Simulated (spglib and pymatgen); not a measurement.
Total pair distribution g(r) of the ideal crystal, all pairs weighted alike, broadened by a Gaussian of σ = 0.08 Å:

(r (Å), g(r)): (2.9, 0.00); (3.0, 0.16); (3.1, 1.44); (3.2, 3.49); (3.3, 3.38); (3.4, 2.28); (3.5, 0.83); (3.6, 0.31); (3.7, 1.65); (3.8, 4.17); (3.9, 3.15); (4.0, 1.12); (4.1, 0.92); (4.2, 0.56); (4.3, 0.13); (4.4, 0.22); (4.5, 0.44); (4.6, 0.19); (4.7, 0.03); (4.8, 0.32); (4.9, 1.47); (5.0, 1.70); (5.1, 0.73); (5.2, 0.44); (5.3, 0.69); (5.4, 0.90); (5.5, 0.84); (5.6, 0.51); (5.7, 0.72); (5.8, 1.33); (5.9, 2.01); (6.0, 1.47)

Problem. Which structure gives this pair distribution?
(A) SrO, Fm-3m (No. 225), a = b = c = 5.1676 Å, α = β = γ = 90.00°
(B) SrCl2, Fm-3m (No. 225), a = b = c = 6.9995 Å, α = β = γ = 90.00°
(C) Sr2Pd, Pnma (No. 62), a = 8.3226 Å, b = 4.9551 Å, c = 9.8200 Å, α = β = γ = 90.00°
(D) SrP, P-62m (No. 189), a = b = 8.0855 Å, c = 6.0470 Å, α = β = 90.00°, γ = 120.00°

Solution. C, Sr2Pd, Pnma (No. 62), a = 8.3226 Å, b = 4.9551 Å, c = 9.8200 Å, α = β = γ = 90.00°

Other candidates: SrCl2, DFT-relaxed, Materials Project mp-23209; SrO, DFT-relaxed, Materials Project mp-2472; SrP, DFT-relaxed, Materials Project mp-7931.

Structure: Materials Project mp-1102131, relaxed with DFT. (spglib and pymatgen; tolerance 0.01 Å.)
